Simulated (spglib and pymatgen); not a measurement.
This cell was written in a non-standard basis with a shifted origin.

```
CELL_PARAMETERS angstrom
     -7.46007     0.00000     0.00000
      5.09214    -2.27389     8.24238
    -10.58211     5.45338     8.24238
ATOMIC_POSITIONS crystal
  Co 0.44622 0.69088 0.10208
  Co 0.40802 0.52268 0.77928
  O  0.50582 0.54918 0.31638
  O  0.82582 0.70268 0.49168
  O  0.34842 0.66438 0.56498
  O  0.03202 0.45778 0.02118
  O  0.87932 0.92578 0.03338
  O  0.87702 0.43638 0.25888
  O  0.65502 0.16028 0.74108
  O  0.37352 0.85818 0.07128
  O  0.19922 0.05328 0.14028
  O  0.49572 0.50888 0.13808
  O  0.88072 0.18468 0.19288
  O  0.97492 0.28778 0.84798
  O  0.97352 0.02888 0.68848
  O  0.35852 0.70468 0.74328
  O  0.48072 0.35538 0.81008
  O  0.97722 0.77718 0.62248
  O  0.82222 0.75578 0.86018
  O  0.02842 0.51088 0.38968
  Se 0.69082 0.81658 0.52428
  Se 0.50992 0.05778 0.07458
  Se 0.34432 0.15578 0.80678
  Se 0.71052 0.27618 0.23068
  Se 0.16342 0.39698 0.35708
  Se 0.14372 0.93738 0.65068
  Sr 0.63772 0.42948 0.92498
  Sr 0.38862 0.40548 0.53118
  Sr 0.46562 0.80808 0.35018
  Sr 0.21652 0.78408 0.95638
```

What is the symmetry of this crystal? Give space group, standard cell and sites.

Triclinic, point group -1, Pearson symbol aP30; the primitive cell holds 30 atoms. Sites, in one of the equivalent choices of origin:

Space group P-1 (No. 2); a = 7.460 Å, b = 7.764 Å, c = 8.872 Å, α = 103.25°, β = 105.48°, γ = 95.57°

```csv
atom,site,symmetry,x,y,z
Sr,2i,1,0.3722,0.5157,0.1930
Sr,2i,1,0.2467,0.0905,0.3892
Co,2i,1,0.0964,0.3386,0.7545
Se,2i,1,0.2343,0.6339,0.5849
Se,2i,1,0.9040,0.2100,0.0406
Se,2i,1,0.3625,0.0836,0.7934
O,2i,1,0.1744,0.6306,0.3820
O,2i,1,0.2259,0.4073,0.5883
O,2i,1,0.5252,0.3004,0.3539
O,2i,1,0.0615,0.8182,0.1478
O,2i,1,0.8344,0.4195,0.0685
O,2i,1,0.1279,0.2478,0.1699
O,2i,1,0.5120,0.1243,0.6819
O,2i,1,0.1462,0.0510,0.6469
O,2i,1,0.6361,0.6974,0.0995
```

The structure is the DFT-relaxed one (GGA, GGA+U or r2SCAN) of Materials Project entry mp-17540. Analysis: spglib and pymatgen, 0.01 Å.
